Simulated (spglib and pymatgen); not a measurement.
# LuCuPbSe₃: a form to analyse

```
LuCuPbSe3
1.0
    2.01730    -6.79751     0.00000
    2.01730     6.79751     0.00000
    0.00000     0.00000    10.45570
Lu Cu Pb Se
2 2 2 6
Direct
  0.00000   0.00000   0.00000
  0.00000   0.00000   0.50000
  0.53212   0.46788   0.25000
  0.46788   0.53212   0.75000
  0.24328   0.75672   0.25000
  0.75672   0.24328   0.75000
  0.07843   0.92157   0.75000
  0.92157   0.07843   0.25000
  0.36118   0.63882   0.93962
  0.63882   0.36118   0.06038
  0.63882   0.36118   0.43962
  0.36118   0.63882   0.56038
```

Task: Give the reciprocal lattice vectors (with 2π) and the volume of the Brillouin zone.

Result: rows in 1/Å:
```
 1.5573  -0.4622   0.0000
 1.5573   0.4622   0.0000
 0.0000   0.0000   0.6009
```

Zone volume 0.8650 Å⁻³.

Task: How many irreducible k-points remain of a Γ-centred 6×6×3 mesh, with time reversal?

Result: 26 of 108.

Structure: Materials Project mp-1205378, relaxed with DFT. (spglib and pymatgen; tolerance 0.01 Å.)
